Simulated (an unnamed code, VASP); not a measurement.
# Sc2NOF (Sc2NOF MXene monolayer) in two plane-wave programs, part 2 of 2

Wanted: the spread between two codes on one cell, functional and k mesh. Of the first pair: The structure shown is the start of the unnamed-code relaxation below; VASP solves that cell, so the two are compared at the walk's first step.

VASP 6.6.1 and the unnamed code.

So far: The structure; the unnamed code: relaxation, PBE with D3(BJ); VASP: single point, PBE with D3(BJ), start cell, pair 1.

### Step 3. VASP: single point, PBE with D3(BJ), start cell, pair 1 (continued)

Level of this step: PBE with D3(BJ); plane waves and PAW (F, Sc_sv, N, O) (VASP).

Numbers of over 12 decimals in the logs are rounded to 6 here.

Parts of OUTCAR (step 3):

```text
ion  position               nearest neighbor table
   1  0.333  0.667  0.441-   2 2.10   2 2.10   2 2.10
   2  0.667  0.333  0.467-   1 2.10   1 2.10   1 2.10   4 2.21   4 2.21   4 2.21   3 3.08   3 3.08
                             3 3.08
   3  0.333  0.667  0.529-   5 2.19   5 2.19   5 2.19   4 2.21   4 2.21   4 2.21   2 3.08   2 3.08
                             2 3.08
   4  0.000  0.000  0.498-   2 2.21   3 2.21   3 2.21   2 2.21   3 2.21   2 2.21
   5  0.667  0.333  0.559-   3 2.19   3 2.19   3 2.19

  LATTYP: Found a hexagonal cell.
 ALAT       =     3.1545800000
 C/A-ratio  =    12.8546316784

 Subroutine GETGRP returns: Found  6 space group operations
 (whereof  6 operations were pure point group operations)

The static configuration has the point symmetry C_3v.

 Found     19 irreducible k-points:

   k-points           NKPTS =     19   k-points in BZ     NKDIM =     19   number of bands    NBANDS=     26

   dimension x,y,z NGX =    24 NGY =   24 NGZ =  320
   dimension x,y,z NGXF=    48 NGYF=   48 NGZF=  640

   ENCUT  =  520.0 eV  38.22 Ry    6.18 a.u.   5.87  5.87 75.40*2*pi/ulx,y,z

   NELECT =      40.0000    total number of electrons

 k-points in reciprocal lattice and weights: Automatic mesh
   0.00000000  0.00000000  0.00000000       0.007
   0.08333333 -0.00000000  0.00000000       0.042
   0.16666667 -0.00000000  0.00000000       0.042
   0.25000000 -0.00000000  0.00000000       0.042
   0.33333333 -0.00000000  0.00000000       0.042
   0.41666667 -0.00000000  0.00000000       0.042
   0.50000000 -0.00000000  0.00000000       0.021
   0.08333333  0.08333333  0.00000000       0.042
   0.16666667  0.08333333  0.00000000       0.083
[...]
0.33333333  0.25000000  0.00000000       0.083
   0.33333333  0.33333333  0.00000000       0.014

 dipolmoment           0.000000      0.000000      0.322123 electrons x Angstroem

 average (electrostatic) potential at core
       1 -87.1139       2 -55.8229       3 -53.2103       4 -72.3671       5 -76.9812

 E-fermi :  -3.9183

 k-point     1 :       0.0000    0.0000    0.0000
  band No.  band energies     occupation
    ...
     16      -6.9401      2.00000
     17      -6.9401      2.00000
     18      -4.8525      2.00000
     19      -4.2289      1.99600
     20      -4.2289      1.99600
     21      -2.7583      0.00000
     22      -2.6529      0.00000
     23      -2.6529      0.00000
     24      -2.0784      0.00000
     25      -1.5521      0.00000
    ...

 k-point     2 :       0.0833   -0.0000    0.0000
  band No.  band energies     occupation
    ...
     16      -7.1153      2.00000
     17      -6.9591      2.00000
     18      -4.9284      2.00000
     19      -4.2794      1.99854
     20      -4.2659      1.99809
     21      -2.8012      0.00000
     22      -2.5504      0.00000
     23      -2.5378      0.00000
     24      -2.0700      0.00000
     25      -1.4178      0.00000
    ...

 k-point     3 :       0.1667   -0.0000    0.0000
  band No.  band energies     occupation
    ...
     16      -7.4968      2.00000
     17      -7.0098      2.00000
     18      -5.1611      2.00000
     19      -4.3623      1.99972
     20      -4.3369      1.99954
     21      -3.0090      0.00000
     22      -2.2453      0.00000
     23      -2.2258      0.00000
     24      -1.9941      0.00000
     25      -1.0132      0.00000
    ...

 Edisp (eV)   -0.95903

  Total       2.04730     2.04730    -1.12168     0.00000    -0.00000     0.00000
  in kB       9.38592     9.38592    -5.14238     0.00000    -0.00000     0.00000
  external pressure =        4.54 kB  Pullay stress =        0.00 kB

  energy-cutoff  :      520.00
  volume of cell :      349.47
      direct lattice vectors                 reciprocal lattice vectors
     3.154580000  0.000000000  0.000000000     0.316999410  0.183019723  0.000000000
    -1.577290000  2.731946000  0.000000000     0.000000000  0.366039446  0.000000000
     0.000000000  0.000000000 40.550964000     0.000000000  0.000000000  0.024660326

 POSITION                                       TOTAL-FORCE (eV/Angst)
 -----------------------------------------------------------------------------------
     -0.00000      1.82130     17.90000        -0.000000      0.000000     -1.658704
      1.57729      0.91065     18.94541        -0.000000      0.000000      2.424220
     -0.00000      1.82130     21.43483         0.000000      0.000000      6.853919
      0.00000      0.00000     20.19012        -0.000000      0.000000     -3.406612
      1.57729      0.91065     22.65096         0.000000     -0.000000     -4.212823
 -----------------------------------------------------------------------------------
    total drift:                                0.000001     -0.003648     -0.000049

  FREE ENERGIE OF THE ION-ELECTRON SYSTEM (eV)
  ---------------------------------------------------
  free  energy   TOTEN  =       -41.1078559313 eV

  energy  without entropy=      -41.1075665624  energy(sigma->0) =      -41.10771125

 vacuum level on the upper side and lower side of the slab         5.139        -1.624

 total charge
# of ion       s       p       d       tot
------------------------------------------
    1        1.740   4.402   0.000   6.141
    2        2.207   6.239   1.185   9.631
    3        2.207   6.249   1.134   9.590
    4        1.254   2.483   0.000   3.737
    5        1.581   3.306   0.000   4.887
--------------------------------------------------
tot          8.989  22.678   2.319  33.986

[... 3 further parts left out ...]
```

### Step 4. Comparison

Known differences besides the potentials themselves: the unnamed code cuts the interaction across the vacuum, VASP repeats the sheet with a dipole correction (LDIPOL); the cutoff is 420 eV in the unnamed code and 520 eV in VASP. Total energies have different zeros and are not compared.

Forces (eV/Å; atoms numbered as in POSCAR):

```csv
atom,"unnamed code x, y, z","VASP x, y, z"
F1,"0.000, 0.000, -1.583","0.000, 0.000, -1.659"
Sc2,"0.000, 0.000, 2.432","0.000, 0.000, 2.424"
Sc3,"0.000, 0.000, 6.860","0.000, 0.000, 6.854"
N4,"0.000, 0.000, -3.421","0.000, 0.000, -3.407"
O5,"0.000, 0.000, -4.287","0.000, 0.000, -4.213"
```

The forces differ by 28 meV/Å r.m.s., which is 1.2 % of the r.m.s. force of 2.380 eV/Å (both taken over all components). Where the cell holds vacuum, a pressure given here is an average over it and none of the material.

### Step 5. The unnamed code: relaxation, PBE with D3(BJ)

This run makes the geometry at which the two programs are then compared.

The structure compared here is the end of the unnamed-code relaxation.

This is the run of step 2 again, met here at its other cell.

### Step 6. VASP: single point, PBE with D3(BJ), relaxed cell, pair 2

The same cell, functional, mesh and smearing now go to VASP, with its own data sets.

The input, INCAR:

```
SYSTEM = Sc2NOF
PREC = Accurate
ENCUT = 520
EDIFF = 1E-06
NELM = 120
ISMEAR = -1
SIGMA = 0.05
LREAL = .FALSE.
ALGO = Normal
GGA = PE
IVDW = 12
NBANDS = 26
LASPH = .TRUE.
LORBIT = 11
LWAVE = .FALSE.
LCHARG = .FALSE.
ISIF = 2
LDIPOL = .TRUE.
IDIPOL = 3
DIPOL = 0.5 0.5 0.499
LVHAR = .TRUE.
GGA_COMPAT = .FALSE.
EFERMI = MIDGAP
NELMDL = -8
KPAR = 2
```

The input, POSCAR:

```
Sc2NOF
1.0
    3.2201779663      0.0000000000      0.0000000000
   -1.6100889831      2.7887559235      0.0000000000
    0.0000000000      0.0000000000     40.5509642317
F Sc N O
1 2 1 1
Direct
    0.3333333333      0.6666666667      0.4406139577
    0.6666666666      0.3333333334      0.4698384006
    0.3333333333      0.6666666667      0.5347474840
    1.0000000000      0.0000000000      0.4955816575
    0.6666666666      0.3333333334      0.5529033159
```

The input, KPOINTS:

```
Automatic mesh
0
Gamma
12 12 1
0 0 0
```

The projector-augmented-wave data sets are F, Sc_sv, N and O (PBE family, release 64).

On the command line:

```
mpirun -np 2 vasp_std
```

What it wrote:

```text
[... set-up lines as in an earlier step ...]
 entering main loop
       N       E                     dE             d eps       ncg     rms          rms(c)
DAV:   1     0.637682312103E+03    0.63768E+03   -0.17359E+04  1236   0.119E+03
DAV:   2     0.920392476652E+02   -0.54564E+03   -0.53310E+03  1308   0.460E+02
DAV:   3    -0.422132648639E+02   -0.13425E+03   -0.12308E+03  1672   0.202E+02
DAV:   4    -0.521618418784E+02   -0.99486E+01   -0.99168E+01  1456   0.574E+01
[...]
DAV:  28    -0.419653211466E+02   -0.26352E-05   -0.81057E-08   850   0.247E-03    0.241E-04
DAV:  29    -0.419653225643E+02   -0.14177E-05   -0.43394E-08   746   0.169E-03    0.149E-04
DAV:  30    -0.419653232276E+02   -0.66332E-06   -0.20340E-08   738   0.126E-03
   1 F= -.42881724E+02 E0= -.42881724E+02  d E =-.748438E-16
```

OUTCAR, selected parts (step 6):

```text
 Edisp (eV)   -0.91640

  Total       0.41640     0.41640     0.18769     0.00000     0.00000    -0.00000
  in kB       1.83203     1.83203     0.82578     0.00000     0.00000    -0.00000
  external pressure =        1.50 kB  Pullay stress =        0.00 kB

 POSITION                                       TOTAL-FORCE (eV/Angst)
 -----------------------------------------------------------------------------------
     -0.00000      1.85917     17.86732         0.000000     -0.000000     -0.049475
      1.61009      0.92959     19.05240        -0.000000      0.000000     -0.037687
     -0.00000      1.85917     21.68453         0.000000      0.000000     -0.055217
      0.00000      0.00000     20.09631         0.000000     -0.000000      0.048875
      1.61009      0.92959     22.42076        -0.000000     -0.000000      0.093503
 -----------------------------------------------------------------------------------
    total drift:                                0.000001     -0.000000     -0.000207

  FREE ENERGIE OF THE ION-ELECTRON SYSTEM (eV)
  ---------------------------------------------------
  free  energy   TOTEN  =       -42.8817235527 eV

  energy  without entropy=      -42.8817235527  energy(sigma->0) =      -42.88172355

[... 1 part as in an earlier step ...]

[... 2 further parts left out ...]
[key lines of the parts left out:]
E-fermi :  -3.7031
```

### Step 7. Comparison

Compared:

```csv
quantity,unnamed code,VASP,difference
gap on the k mesh (eV),3.656,3.649,+0.007
```

Forces (eV/Å; atoms numbered as in POSCAR):

```csv
atom,"unnamed code x, y, z","VASP x, y, z"
F1,"0.000, 0.000, 0.000","0.000, 0.000, -0.049"
Sc2,"0.000, 0.000, -0.001","0.000, 0.000, -0.038"
Sc3,"0.000, 0.000, 0.000","0.000, 0.000, -0.055"
N4,"0.000, 0.000, 0.001","0.000, 0.000, 0.049"
O5,"0.000, 0.000, 0.000","0.000, 0.000, 0.094"
```

The forces differ by 35 meV/Å r.m.s., where the r.m.s. force is 0.000 eV/Å in the unnamed code and 0.035 eV/Å in VASP: the atoms lie near their places of rest in the unnamed code, so a percentage would say little (all taken over all components). A gap on the mesh is an upper bound, since the band edges may lie between its points. Where the cell holds vacuum, a pressure given here is an average over it and none of the material.

### Step 8. Summary of results

```
r.m.s. force difference (single point, PBE with D3(BJ), start cell, pair 1)   : 1.2 % of the r.m.s. force
r.m.s. force difference (single point, PBE with D3(BJ), relaxed cell, pair 2) : 35 meV/Å
```

What this shows: The r.m.s. force difference is 35 meV/Å (single point, PBE with D3(BJ), relaxed cell, pair 2), beyond the 12 meV/Å picked in this series as the mark of a large difference. What causes the difference of the single point, PBE with D3(BJ), relaxed cell, pair 2 pair stays open here. Such differences can come from data sets, numerical settings and the points named under the comparisons, not from the functional's error against experiment.

[Lines on the potential files, build, host, timing and source positions are cut from VASP's logs without a mark.]

[Logs are printed without paths, hosts, clocks, repeated set-up lines and the standing remarks that a program may print on its own settings, such as how far it seeks lower states.]

[Hosts, paths, dates, database ids (printed as entryN), source tags and the programs' standing remarks are cut or masked in the printed files.]

[VASP runs that did not converge can be left out without a line of their own.]
